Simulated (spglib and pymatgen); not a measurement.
HoAlCu in P-62m

```cif
data_Al3Cu3Ho3
_chemical_formula_sum 'Ho3 Al3 Cu3'
_space_group_name_H-M_alt 'P-62m'
_space_group_IT_number 189
_space_group_name_Hall 'P -6 -2'
_cell_length_a 6.96770
_cell_length_b 6.96770
_cell_length_c 3.98325
_cell_angle_alpha 90.000
_cell_angle_beta 90.000
_cell_angle_gamma 120.000
loop_
_atom_site_label
_atom_site_type_symbol
_atom_site_symmetry_multiplicity
_atom_site_Wyckoff_symbol
_atom_site_fract_x
_atom_site_fract_y
_atom_site_fract_z
_atom_site_occupancy
Ho1 Ho 3 g 0.41514 0.41514 0.50000 1
Al1 Al 3 f 0.00000 0.23346 0.00000 1
Cu1 Cu 1 b 0.00000 0.00000 0.50000 1
Cu2 Cu 2 c 0.33333 0.66667 0.00000 1
```

Problem. Decompose the zone-centre vibrations into irreducible representations and say which are IR or Raman active.

Solution. Point group -6m2, 9 atoms in the primitive cell, 27 modes. Γ = 2A1' + 2A2' + 7E' + A1'' + 4A2'' + 2E''. Acoustic: E' + A2''. IR active: 6E' + 3A2''. Raman active: 2A1' + 6E' + 2E''. Silent: 2A2' + A1''. (Labels as in phonopy's character tables, standard setting.)

The structure is the DFT-relaxed one (GGA, GGA+U or r2SCAN) of Materials Project entry mp-1078489. Analysis: spglib and pymatgen, 0.01 Å.
